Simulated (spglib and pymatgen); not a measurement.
Space group P-3 (No. 147); a = 9.8907 Å, b = 9.8907 Å, c = 7.9623 Å, α = 90.00°, β = 90.00°, γ = 120.00°

```json
[
 {"atom": "K", "site": "1a", "symmetry": "-3..", "x": "0.0000", "y": "0.0000", "z": "0.0000"},
 {"atom": "K", "site": "2d", "symmetry": "3..", "x": "0.6667", "y": "0.3333", "z": "0.1654"},
 {"atom": "Bi", "site": "1b", "symmetry": "-3..", "x": "0.0000", "y": "0.0000", "z": "0.5000"},
 {"atom": "As", "site": "6g", "symmetry": "1", "x": "0.1570", "y": "0.4541", "z": "0.3690"},
 {"atom": "Se", "site": "6g", "symmetry": "1", "x": "0.2760", "y": "0.0632", "z": "0.2863"},
 {"atom": "Se", "site": "6g", "symmetry": "1", "x": "0.0944", "y": "0.6269", "z": "0.1996"}
]
```

Which lines does a powder of this crystal give with Cu Kα radiation (λ = 1.54184 Å)?

Simulated powder pattern, Cu Kα, λ = 1.54184 Å (kinematic, ideal powder, no thermal factors, no anomalous dispersion; the 30 strongest lines at most, above 1 %, up to 2θ = 90°):

```json
[
 {"2θ (°)": "10.33", "d (Å)": "8.566", "I/Imax (%)": "7.8", "hkl": "(1 0 -1 0)"},
 {"2θ (°)": "11.11", "d (Å)": "7.962", "I/Imax (%)": "27", "hkl": "(0001)"},
 {"2θ (°)": "15.19", "d (Å)": "5.832", "I/Imax (%)": "43", "hkl": "(1 0 -1 1)+(0 1 -1 1)"},
 {"2θ (°)": "21.15", "d (Å)": "4.201", "I/Imax (%)": "8.4", "hkl": "(1 1 -2 1)+(2 -1 -1 1)"},
 {"2θ (°)": "22.33", "d (Å)": "3.981", "I/Imax (%)": "15", "hkl": "(0002)"},
 {"2θ (°)": "24.66", "d (Å)": "3.610", "I/Imax (%)": "15", "hkl": "(1 0 -1 2)+(0 1 -1 2)"},
 {"2θ (°)": "27.55", "d (Å)": "3.237", "I/Imax (%)": "10", "hkl": "(2 1 -3 0)+(1 2 -3 0)"},
 {"2θ (°)": "28.79", "d (Å)": "3.101", "I/Imax (%)": "41", "hkl": "(1 1 -2 2)"},
 {"2θ (°)": "29.79", "d (Å)": "2.999", "I/Imax (%)": "100", "hkl": "(1 2 -3 1)+(3 -1 -2 1)"},
 {"2θ (°)": "30.66", "d (Å)": "2.916", "I/Imax (%)": "7.5", "hkl": "(0 2 -2 2)+(2 0 -2 2)"},
 {"2θ (°)": "35.75", "d (Å)": "2.512", "I/Imax (%)": "28", "hkl": "(3 -1 -2 2)+(1 2 -3 2)"},
 {"2θ (°)": "37.87", "d (Å)": "2.376", "I/Imax (%)": "7.2", "hkl": "(3 1 -4 0)+(1 3 -4 0)"},
 {"2θ (°)": "38.81", "d (Å)": "2.320", "I/Imax (%)": "9.5", "hkl": "(0 3 -3 2)+(3 0 -3 2)"},
 {"2θ (°)": "39.59", "d (Å)": "2.277", "I/Imax (%)": "14", "hkl": "(4 -3 -1 1)+(1 3 -4 1)"},
 {"2θ (°)": "39.96", "d (Å)": "2.256", "I/Imax (%)": "13", "hkl": "(2 0 -2 3)+(0 2 -2 3)"},
 {"2θ (°)": "43.06", "d (Å)": "2.101", "I/Imax (%)": "10", "hkl": "(2 2 -4 2)+(4 -2 -2 2)"},
 {"2θ (°)": "43.78", "d (Å)": "2.068", "I/Imax (%)": "7.9", "hkl": "(4 0 -4 1)+(0 4 -4 1)"},
 {"2θ (°)": "44.12", "d (Å)": "2.053", "I/Imax (%)": "21", "hkl": "(1 2 -3 3)+(3 -2 -1 3)"},
 {"2θ (°)": "46.86", "d (Å)": "1.939", "I/Imax (%)": "6.0", "hkl": "(1 0 -1 4)+(0 1 -1 4)"},
 {"2θ (°)": "48.72", "d (Å)": "1.869", "I/Imax (%)": "32", "hkl": "(4 1 -5 0)+(1 4 -5 0)"},
 {"2θ (°)": "49.35", "d (Å)": "1.847", "I/Imax (%)": "5.4", "hkl": "(2 -1 -1 4)+(1 1 -2 4)"},
 {"2θ (°)": "51.64", "d (Å)": "1.770", "I/Imax (%)": "7.9", "hkl": "(4 -1 -3 3)+(1 3 -4 3)"},
 {"2θ (°)": "54.08", "d (Å)": "1.696", "I/Imax (%)": "6.8", "hkl": "(3 -2 -1 4)+(3 -1 -2 4)"},
 {"2θ (°)": "54.21", "d (Å)": "1.692", "I/Imax (%)": "9.7", "hkl": "(5 -1 -4 2)+(4 1 -5 2)"},
 {"2θ (°)": "58.15", "d (Å)": "1.586", "I/Imax (%)": "12", "hkl": "(6 -2 -4 1)+(2 4 -6 1)"},
 {"2θ (°)": "59.00", "d (Å)": "1.566", "I/Imax (%)": "4.6", "hkl": "(0 1 -1 5)+(1 0 -1 5)"},
 {"2θ (°)": "60.70", "d (Å)": "1.526", "I/Imax (%)": "5.0", "hkl": "(4 -3 -1 4)+(1 3 -4 4)"},
 {"2θ (°)": "61.88", "d (Å)": "1.500", "I/Imax (%)": "6.4", "hkl": "(2 4 -6 2)+(6 -4 -2 2)"},
 {"2θ (°)": "71.30", "d (Å)": "1.323", "I/Imax (%)": "4.9", "hkl": "(3 1 -4 5)+(4 -3 -1 5)"},
 {"2θ (°)": "79.20", "d (Å)": "1.209", "I/Imax (%)": "8.6", "hkl": "(5 3 -8 1)+(0 7 -7 1)"}
]
```

Coordinates from mp-865961 of the Materials Project (computed, not measured). By spglib and pymatgen, symprec 0.01 Å.
